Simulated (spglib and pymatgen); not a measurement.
# Na2Yb2B2TeO10 structure problem

Given:

```cif
data_B4Na4O20Te2Yb4
_chemical_formula_sum 'Na4 Yb4 B4 Te2 O20'
_space_group_name_H-M_alt 'P 1'
_space_group_IT_number 1
_cell_length_a 6.39665
_cell_length_b 10.18324
_cell_length_c 6.81219
_cell_angle_alpha 90.000
_cell_angle_beta 103.400
_cell_angle_gamma 90.000
loop_
_space_group_symop_operation_xyz
  'x, y, z'
loop_
_atom_site_label
_atom_site_type_symbol
_atom_site_fract_x
_atom_site_fract_y
_atom_site_fract_z
_atom_site_occupancy
Na1 Na 0.41510 0.60990 0.83620 1
Na2 Na 0.58490 0.39010 0.16380 1
Na3 Na 0.58490 0.10990 0.66380 1
Na4 Na 0.41510 0.89010 0.33620 1
Yb1 Yb 0.87640 0.83210 0.97820 1
Yb2 Yb 0.12360 0.16790 0.02180 1
Yb3 Yb 0.12360 0.33210 0.52180 1
Yb4 Yb 0.87640 0.66790 0.47820 1
B1 B 0.66820 0.40040 0.63310 1
B2 B 0.33180 0.59960 0.36690 1
B3 B 0.33180 0.90040 0.86690 1
B4 B 0.66820 0.09960 0.13310 1
Te1 Te 0.00000 0.50000 0.00000 1
Te2 Te 0.00000 0.00000 0.50000 1
O1 O 0.50820 0.82610 0.94670 1
O2 O 0.49180 0.17390 0.05330 1
O3 O 0.49180 0.32610 0.55330 1
O4 O 0.50820 0.67390 0.44670 1
O5 O 0.00620 0.64600 0.82380 1
O6 O 0.99380 0.35400 0.17620 1
O7 O 0.99380 0.14600 0.67620 1
O8 O 0.00620 0.85400 0.32380 1
O9 O 0.70690 0.43850 0.83520 1
O10 O 0.29310 0.56150 0.16480 1
O11 O 0.29310 0.93850 0.66480 1
O12 O 0.70690 0.06150 0.33520 1
O13 O 0.20350 0.93630 0.99320 1
O14 O 0.79650 0.06370 0.00680 1
O15 O 0.79650 0.43630 0.50680 1
O16 O 0.20350 0.56370 0.49320 1
O17 O 0.16210 0.38880 0.86390 1
O18 O 0.83790 0.61120 0.13610 1
O19 O 0.83790 0.88880 0.63610 1
O20 O 0.16210 0.11120 0.36390 1
```

Task: What is the symmetry of this crystal? Give space group, standard cell and sites.

Result: Monoclinic, point group 2/m, Pearson symbol mP34; the primitive cell holds 34 atoms. Sites, in one of the equivalent choices of origin:

Space group P2₁/c (No. 14); a = 6.397 Å, b = 10.183 Å, c = 6.812 Å, α = 90.00°, β = 103.40°, γ = 90.00°

```csv
atom,site,symmetry,x,y,z
Na,4e,1,0.5849,0.3901,0.1638
Yb,4e,1,0.1236,0.1679,0.0218
B,4e,1,0.6682,0.0996,0.1331
Te,2c,-1,0.0000,0.0000,0.5000
O,4e,1,0.4918,0.1739,0.0533
O,4e,1,0.0062,0.8540,0.3238
O,4e,1,0.2931,0.5615,0.1648
O,4e,1,0.7965,0.0637,0.0068
O,4e,1,0.1621,0.1112,0.3639
```

Coordinates from mp-1194854 of the Materials Project (computed, not measured). Worked out with spglib and pymatgen to 0.01 Å.
